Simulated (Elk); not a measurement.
Elk run on CuCl (R3m, 2 atoms in the cell): self-consistent single point.

Method of the run: PBEsol, all-electron FP-LAPW, Elk's shipped species files, APW+lo basis with extra local orbitals run with Elk.

```
CuCl
1.0
    0.00000     2.71312     2.71312
    2.71312     0.00000     2.71312
    2.71312     2.71312     0.00000
Cu Cl
1 1
Direct
  0.00532   0.00532   0.00532
  0.25000   0.25000   0.25000
```

Reference input (self-consistent single point, DFT, PBEsol, all-electron FP-LAPW, Elk's shipped species files, APW+lo basis with extra local orbitals): xctype = 22; rgkmax = 8; stype = 3; swidth = 0.000734986 Ha; ngridk = 4 4 4; gmaxvr = 16 1/bohr; nxlo = 2; lorbcnd = true; rmtscf = 0.88; lmaxi = 2. This run's input differs from it in these lines:

```diff
@@ -48,3 +48,3 @@
 ngridk
-  4 4 4
+  9 9 9
```

Log, with long lists cut:

```
│ Self-consistent loop started │
│ Loop number : 1 │
 total energy                :     -2110.87120313
│ Loop number : 2 │
 total energy                :     -2111.27411626
RMS change in Kohn-Sham potential (target) :   0.3042298127     (  0.1000000000E-05)
Absolute change in total energy (target)   :   0.4029131313     (  0.1000000000E-03)
│ Loop number : 3 │
 total energy                :     -2111.11140477
RMS change in Kohn-Sham potential (target) :   0.3032587268     (  0.1000000000E-05)
Absolute change in total energy (target)   :   0.6198320288E-01 (  0.1000000000E-03)
│ Loop number : 4 │
   [... lines left out ...]
Absolute change in total energy (target)   :   0.1339925781E-02 (  0.1000000000E-03)
│ Loop number : 13 │
 total energy                :     -2114.59804100
RMS change in Kohn-Sham potential (target) :   0.2041678195E-05 (  0.1000000000E-05)
Absolute change in total energy (target)   :   0.4337804721E-03 (  0.1000000000E-03)
│ Loop number : 14 │
 total energy                :     -2114.59797639
RMS change in Kohn-Sham potential (target) :   0.4010867437E-06 (  0.1000000000E-05)
Absolute change in total energy (target)   :   0.4383352416E-04 (  0.1000000000E-03)
Convergence targets achieved

│ Loop number : 15 │

Energies :
 Fermi                       :     0.151016503683
 total energy                :     -2114.59797702

Density of states at Fermi energy :   0.4138919144E-03
 (states/Hartree/unit cell)

Estimated indirect band gap :   0.1470598166E-01
 from k-point      1 to k-point      1
Estimated direct band gap   :   0.1470598166E-01
 at k-point      1

Charges :
 core                        :    22.00000000
 valence                     :    24.00000000
 interstitial                :    3.593458586
 muffin-tins (core leakage)
  species :    1 (Cu)
   atom    1                 :    27.59170117     (  0.8371836514E-03)
  species :    2 (Cl)
   atom    1                 :    14.81484024     (  0.1095022554E-03)
 total in muffin-tins        :    42.40654141
 total calculated charge     :    45.99161169
 total charge                :    46.00000000
 error                       :   0.8388308252E-02

│ Self-consistent loop stopped │
```

The run converged in 15 iterations. The count includes the last loop, which Elk runs after its targets are met. Against the reference run the free energy drops by 7.0 meV/atom and the gap on the mesh hardly changes (0.395 to 0.400 eV).

The starting cell has typed, rounded lattice constants, without a prior relaxation at this level. Its lattice was rescaled by up to half a per cent. One atom was moved a little off its site on purpose. Values depend on the basis (sphere radii, cutoffs, local orbitals), which need not be converged.

Cost on one core of a shared machine: roughly 3 min.
